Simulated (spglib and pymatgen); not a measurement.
Space group P6₃/mmc (No. 194); a = 4.9088 Å, b = 4.9088 Å, c = 7.7733 Å, α = 90.00°, β = 90.00°, γ = 120.00°

```tsv
atom	site	symmetry	x	y	z
Ta	4f	3m.	0.3333	0.6667	0.0597
Ga	2a	-3m.	0.0000	0.0000	0.0000
Ni	6h	mm2	0.3438	0.1719	0.2500
```

### Question
What layers does a cut along (001) meet, and what is the surface unit cell?

### Answer
Surface mesh 4.909 Å × 4.909 Å, angle 120.0°, area 20.87 Å². The stacking repeats (up to a lateral shift) every 7.773 Å. Layers (atoms within 0.1 Å grouped), per mesh:

```json
[
 {"layer": "1", "height (Å)": "0.00", "atoms": "Ni3", "gap to next (Å)": "1.48"},
 {"layer": "2", "height (Å)": "1.48", "atoms": "Ta", "gap to next (Å)": "0.46"},
 {"layer": "3", "height (Å)": "1.94", "atoms": "Ga", "gap to next (Å)": "0.46"},
 {"layer": "4", "height (Å)": "2.41", "atoms": "Ta", "gap to next (Å)": "1.48"},
 {"layer": "5", "height (Å)": "3.89", "atoms": "Ni3", "gap to next (Å)": "1.48"},
 {"layer": "6", "height (Å)": "5.37", "atoms": "Ta", "gap to next (Å)": "0.46"},
 {"layer": "7", "height (Å)": "5.83", "atoms": "Ga", "gap to next (Å)": "0.46"},
 {"layer": "8", "height (Å)": "6.29", "atoms": "Ta", "gap to next (Å)": "1.48"}
]
```

The structure is the DFT-relaxed one (GGA, GGA+U or r2SCAN) of Materials Project entry mp-1218018. Worked out with spglib and pymatgen to 0.01 Å.
